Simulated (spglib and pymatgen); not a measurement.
K$_{2}$RbLaV$_{2}$O$_{8}$: a form to analyse

```yaml
crystal:
  lattice:
    - [6.19076, 0.00000, 0.00000]
    - [-3.09538, 5.36136, 0.00000]
    - [0.00000, 0.00000, 7.97053]
  atoms:
    - { symbol: K, position: [0.33333, 0.66667, 0.70779] }
    - { symbol: K, position: [0.66667, 0.33333, 0.29221] }
    - { symbol: Rb, position: [0.00000, 0.00000, 0.00000] }
    - { symbol: La, position: [0.00000, 0.00000, 0.50000] }
    - { symbol: V, position: [0.33333, 0.66667, 0.24372] }
    - { symbol: V, position: [0.66667, 0.33333, 0.75628] }
    - { symbol: O, position: [0.33333, 0.66667, 0.03154] }
    - { symbol: O, position: [0.66667, 0.33333, 0.96846] }
    - { symbol: O, position: [0.17882, 0.82118, 0.32066] }
    - { symbol: O, position: [0.82118, 0.17882, 0.67934] }
    - { symbol: O, position: [0.17882, 0.35764, 0.32066] }
    - { symbol: O, position: [0.82118, 0.64236, 0.67934] }
    - { symbol: O, position: [0.64236, 0.82118, 0.32066] }
    - { symbol: O, position: [0.35764, 0.17882, 0.67934] }
```

Task: Give the reciprocal lattice vectors (with 2π) and the volume of the Brillouin zone.

Result: rows in 1/Å:
```
1.0149  0.5860  0.0000
0.0000  1.1719  0.0000
0.0000  0.0000  0.7883
```

Zone volume 0.9376 Å⁻³.

Task: Reduce the Γ-centred 12×12×6 Monkhorst–Pack mesh by symmetry and time reversal: how many points are left?

Result: 100 of 864.

Task: Which high-symmetry points and path would a band plot use?

Result: Several could match; the one computed here: the path of Hinuma et al. (seekpath, lattice type hP2): Γ–M, M–K, K–Γ, Γ–A, A–L, L–H, H–A, L–M, H–K.

```csv
point,k1,k2,k3
Γ,0.0000,0.0000,0.0000
M,0.5000,0.0000,0.0000
K,0.3333,0.3333,0.0000
A,0.0000,0.0000,0.5000
L,0.5000,0.0000,0.5000
H,0.3333,0.3333,0.5000
```

The structure is the DFT-relaxed one (GGA, GGA+U or r2SCAN) of Materials Project entry mp-1211738. Worked out with spglib and pymatgen to 0.01 Å.
